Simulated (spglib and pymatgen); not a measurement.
Space group Cmc2₁ (No. 36); a = 10.696 Å, b = 11.425 Å, c = 7.733 Å, α = β = γ = 90.00°

| atom | site | symmetry | x | y | z |
|---|---|---|---|---|---|
| K | 4a | m.. | 0.0000 | 0.3027 | 0.0199 |
| K | 8b | 1 | 0.2205 | 0.0350 | 0.0131 |
| Sb | 4a | m.. | 0.0000 | 0.2428 | 0.5185 |
| S | 4a | m.. | 0.0000 | 0.5737 | 0.1573 |
| S | 4a | m.. | 0.0000 | 0.0922 | 0.7266 |
| S | 8b | 1 | 0.1793 | 0.2260 | 0.3447 |

All Sb atoms are moved by 0.15 Å along [111], the rest is kept.

Which space group has the crystal after this change?

Triclinic, point group 1 (order 1, from 4), Pearson symbol aP16. Geometry alone; nothing is said of energy. Sites in one of the equivalent settings:

Space group P1 (No. 1); a = 7.733 Å, b = c = 7.825 Å, α = 93.77°, β = γ = 90.00°

```tsv
atom	site	symmetry	x	y	z
K	1a	1	0.9801	0.6973	0.3027
K	1a	1	0.4801	0.3027	0.6973
K	1a	1	0.4869	0.2555	0.1854
K	1a	1	0.9869	0.7445	0.8146
K	1a	1	0.4869	0.8146	0.7445
K	1a	1	0.9869	0.1854	0.2555
Sb	1a	1	0.4729	0.7400	0.2428
Sb	1a	1	0.9729	0.2256	0.7572
S	1a	1	0.8427	0.4263	0.5737
S	1a	1	0.3427	0.5737	0.4263
S	1a	1	0.7734	0.0922	0.9078
S	1a	1	0.2734	0.9078	0.0922
S	1a	1	0.1553	0.4052	0.9533
S	1a	1	0.6553	0.5948	0.0467
S	1a	1	0.1553	0.0467	0.5948
S	1a	1	0.6553	0.9533	0.4052
```

Structure: Materials Project mp-9781, relaxed with DFT. Worked out with spglib and pymatgen to 0.01 Å.
